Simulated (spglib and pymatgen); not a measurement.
Simulated powder pattern, Co Kα, λ = 1.79026 Å (kinematic, ideal powder, no thermal factors, no anomalous dispersion; the 14 strongest lines at most, above 1 %, up to 2θ = 90°):

| 2θ (°) | I/Imax (%) |
|---|---|
| 25.87 | 17 |
| 30.28 | 100 |
| 40.98 | 47 |
| 45.63 | 10 |
| 47.61 | 28 |
| 48.47 | 70 |
| 53.20 | 26 |
| 56.33 | 46 |
| 71.31 | 10 |
| 74.14 | 21 |
| 74.81 | 18 |
| 81.17 | 15 |
| 83.11 | 16 |
| 86.47 | 15 |

Task: Which structure gives this pattern?
A) Si2W, P6₂22 (No. 180), a = b = 4.6168 Å, c = 6.6532 Å, α = β = 90.00°, γ = 120.00°
B) W2C, Pbcn (No. 60), a = 4.7563 Å, b = 6.1110 Å, c = 5.2373 Å, α = β = γ = 90.00°
C) TiW, Cmmm (No. 65), a = 3.1875 Å, b = 4.5093 Å, c = 4.4681 Å, α = β = γ = 90.00°
D) WCl6, P-3m1 (No. 164), a = b = 10.7358 Å, c = 5.8213 Å, α = β = 90.00°, γ = 120.00°

Result: A, Si2W, P6₂22 (No. 180), a = b = 4.6168 Å, c = 6.6532 Å, α = β = 90.00°, γ = 120.00°

Other candidates: TiW, DFT-relaxed, Materials Project mp-1216621; WCl6, DFT-relaxed, Materials Project mp-23178; W2C, DFT-relaxed, Materials Project mp-2034.

Coordinates from mp-8939 of the Materials Project (computed, not measured). Worked out with spglib and pymatgen to 0.01 Å.
